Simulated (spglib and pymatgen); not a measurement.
Film: EuPd3S4, Pm-3n (No. 223), a = b = c = 6.7097 Å, α = β = γ = 90.00°.

Substrate: GaAs, F-43m (No. 216), a = b = c = 5.7502 Å, α = β = γ = 90.00°; face (001).

**Question.** How well do low-index faces of EuPd3S4 match GaAs (001)? Give a small common cell within about 3 % in length and 1 % in angle.

**Answer.** One answer among several that fit: lattice matching after Zur and McGill, cells up to 250 Å², about 3 % in length and 1 % in angle, strain as put on the film; geometry alone, chemistry at the interface ignored.

```
film face  film meshes  substrate meshes  area (Å²)  side 1 (Å)  side 2 (Å)  angle (°)  strain 1 (%)  strain 2 (%)
---------  -----------  ----------------  ---------  ----------  ----------  ---------  ------------  ------------
(001)                5                13      214.9       14.66       14.66       90.0          -2.3          -2.3
(110)             none                 –          –           –           –          –             –             –
(111)             none                 –          –           –           –          –             –             –
(211)             none                 –          –           –           –          –             –             –
```

GaAs: Structure: Materials Project mp-2534, relaxed with DFT.

Structure: Materials Project mp-20961, relaxed with DFT. By spglib and pymatgen, symprec 0.01 Å.
